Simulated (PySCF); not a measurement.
SiClI₃, SMILES Cl[Si](I)(I)I. Heavy atoms are numbered as in [Cl:1][Si:2]([I:3])([I:4])[I:5].

Coordinates come from a PBE-D3(BJ)/def2-SVP optimisation. The def2 effective core potentials stand for the cores of I; spin–orbit coupling is left out.

Level of theory: HF/def2-TZVP (PySCF).

ESP charges are fitted to the potential on shells at 1.4 to 2.0 van der Waals radii. Atomic charges (e), one atom of each kind:

| atom | Löwdin | ESP fit |
|---|---|---|
| Cl1 | ? | 0.06 |
| Si2 | ? | -0.34 |
| I3 | ? | 0.09 |

Task: Complete the blanks. (The exact figures need the calculation; the answer reports its results.)

Result: 
- Cl1, Löwdin: 0.22
- Si2, Löwdin: -0.79
- I3, Löwdin: 0.19

Task: Give the Mayer and Wiberg (Löwdin basis) orders of the bonds. (Estimate from the structure and the level; the computed values follow.)

Result: 
| bond | Mayer | Wiberg |
|---|---|---|
| Cl1–Si2 | 1.12 | 1.78 |
| Si2–I3 | 1.13 | 1.63 |
| Si2–I4 | 1.13 | 1.63 |
| Si2–I5 | 1.13 | 1.63 |
